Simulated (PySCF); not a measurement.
Gas-phase reaction: 4 ZnCH3 ⇌ 4 Zn + C4H8 (isobutene) + 4 H

Method: PySCF energies (xtb for GFN2) plus ideal-gas RRHO corrections (1 bar). † marks an energy on the PBE0/def2-TZVP geometry and frequencies; other levels use their own. 6-31G* has spherical d functions here. Open shells (unrestricted): ZnCH3 (multiplicity 2), H (multiplicity 2); the rest are closed-shell singlets. GFN2 has no spin-polarisation term. B3LYP is the form with VWN-RPA correlation. Zn: all electrons, no relativistic terms. ZnCH3: computed as isolated molecules; such fragments, hydroxides, amides, oligomers or adducts are transient or little studied in the gas.

| level | ΔH°(298 K), kJ |
|---|---|
| B3LYP/6-31G* | 744 |
| BLYP/def2-TZVP† | 488 |
| GFN2-xTB | (withheld) |
| HF/def2-TZVP† | 403 |
| M06-2X/def2-TZVP† | (withheld) |
| PBE0/def2-SVP† | 563 |
| r2SCAN/def2-TZVP† | (withheld) |
| LDA/def2-TZVP† | 639 |
| ωB97M-V/def2-TZVP† | (withheld) |

**Question.** Some entries are withheld; supply them.

**Answer.** 
- GFN2-xTB, ΔH°(298 K), kJ: 693
- M06-2X/def2-TZVP†, ΔH°(298 K), kJ: 551
- r2SCAN/def2-TZVP†, ΔH°(298 K), kJ: 620
- ωB97M-V/def2-TZVP†, ΔH°(298 K), kJ: 538
